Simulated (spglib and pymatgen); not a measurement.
# Nd$_{2}$Ni$_{7}$P$_{4}$ in Pmn2₁

Space group Pmn2₁ (No. 31); a = 3.741 Å, b = 9.185 Å, c = 10.388 Å, α = β = γ = 90.00°

| atom | site | symmetry | x | y | z |
|---|---|---|---|---|---|
| Nd | 2a | m.. | 0.5000 | 0.4368 | 0.4998 |
| Nd | 2a | m.. | 0.5000 | 0.0607 | 0.2832 |
| Ni | 2a | m.. | 0.5000 | 0.3052 | 0.0743 |
| Ni | 2a | m.. | 0.0000 | 0.2543 | 0.9022 |
| Ni | 2a | m.. | 0.0000 | 0.5823 | 0.3041 |
| Ni | 2a | m.. | 0.0000 | 0.9381 | 0.4790 |
| Ni | 2a | m.. | 0.0000 | 0.3177 | 0.2604 |
| Ni | 2a | m.. | 0.0000 | 0.2757 | 0.6719 |
| Ni | 2a | m.. | 0.0000 | 0.9043 | 0.0860 |
| P | 2a | m.. | 0.0000 | 0.8153 | 0.2881 |
| P | 2a | m.. | 0.0000 | 0.1840 | 0.4728 |
| P | 2a | m.. | 0.0000 | 0.1576 | 0.0887 |
| P | 2a | m.. | 0.5000 | 0.4760 | 0.2171 |

Task: Generate every atomic position in the conventional cell.

Result: 26 atoms, in fractional coordinates:

```json
[
 {"atom": "Nd", "x": "0.0000", "y": "0.5632", "z": "0.9998"},
 {"atom": "Nd", "x": "0.5000", "y": "0.4368", "z": "0.4998"},
 {"atom": "Nd", "x": "0.0000", "y": "0.9393", "z": "0.7832"},
 {"atom": "Nd", "x": "0.5000", "y": "0.0607", "z": "0.2832"},
 {"atom": "Ni", "x": "0.0000", "y": "0.6948", "z": "0.5743"},
 {"atom": "Ni", "x": "0.5000", "y": "0.3052", "z": "0.0743"},
 {"atom": "Ni", "x": "0.0000", "y": "0.2543", "z": "0.9022"},
 {"atom": "Ni", "x": "0.5000", "y": "0.7457", "z": "0.4022"},
 {"atom": "Ni", "x": "0.0000", "y": "0.5823", "z": "0.3041"},
 {"atom": "Ni", "x": "0.5000", "y": "0.4177", "z": "0.8041"},
 {"atom": "Ni", "x": "0.0000", "y": "0.9381", "z": "0.4790"},
 {"atom": "Ni", "x": "0.5000", "y": "0.0619", "z": "0.9790"},
 {"atom": "Ni", "x": "0.0000", "y": "0.3177", "z": "0.2604"},
 {"atom": "Ni", "x": "0.5000", "y": "0.6823", "z": "0.7604"},
 {"atom": "Ni", "x": "0.0000", "y": "0.2757", "z": "0.6719"},
 {"atom": "Ni", "x": "0.5000", "y": "0.7243", "z": "0.1719"},
 {"atom": "Ni", "x": "0.0000", "y": "0.9043", "z": "0.0860"},
 {"atom": "Ni", "x": "0.5000", "y": "0.0957", "z": "0.5860"},
 {"atom": "P", "x": "0.0000", "y": "0.8153", "z": "0.2881"},
 {"atom": "P", "x": "0.5000", "y": "0.1847", "z": "0.7881"},
 {"atom": "P", "x": "0.0000", "y": "0.1840", "z": "0.4728"},
 {"atom": "P", "x": "0.5000", "y": "0.8160", "z": "0.9728"},
 {"atom": "P", "x": "0.0000", "y": "0.1576", "z": "0.0887"},
 {"atom": "P", "x": "0.5000", "y": "0.8424", "z": "0.5887"},
 {"atom": "P", "x": "0.0000", "y": "0.5240", "z": "0.7171"},
 {"atom": "P", "x": "0.5000", "y": "0.4760", "z": "0.2171"}
]
```

Coordinates from mp-540986 of the Materials Project (computed, not measured). Analysis: spglib and pymatgen, 0.01 Å.
